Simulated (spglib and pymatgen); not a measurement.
# BaIn: one structure

This cell was written in a non-standard basis with a shifted origin.

```
BaIn
1.0
    0.00000   -12.76045     0.00000
    4.15008    -6.38022     0.00000
    4.15008    -6.38022     5.59280
Ba In
4 4
Direct
  0.23209   0.33463   0.46522
  0.67956   0.33463   0.46522
  0.87725   0.83463   0.96522
  0.42978   0.83463   0.96522
  0.78005   0.73075   0.46522
  0.32929   0.43851   0.96522
  0.17617   0.93851   0.46522
  0.93317   0.23075   0.96522
```

### Question
Determine the space group and list the independent atoms.

### Answer
Orthorhombic, point group mmm, Pearson symbol oS16; the primitive cell holds 8 atoms. Sites, in one of the equivalent choices of origin:

Space group Cmcm (No. 63); a = 8.3002 Å, b = 12.7605 Å, c = 5.5928 Å, α = β = γ = 90.00°

| atom | site | symmetry | x | y | z |
|---|---|---|---|---|---|
| Ba | 4c | m2m | 0.0000 | 0.6774 | 0.2500 |
| Ba | 4c | m2m | 0.0000 | 0.1249 | 0.2500 |
| In | 8g | ..m | 0.1981 | 0.4234 | 0.2500 |

Coordinates from mp-31509 of the Materials Project (computed, not measured). By spglib and pymatgen, symprec 0.01 Å.
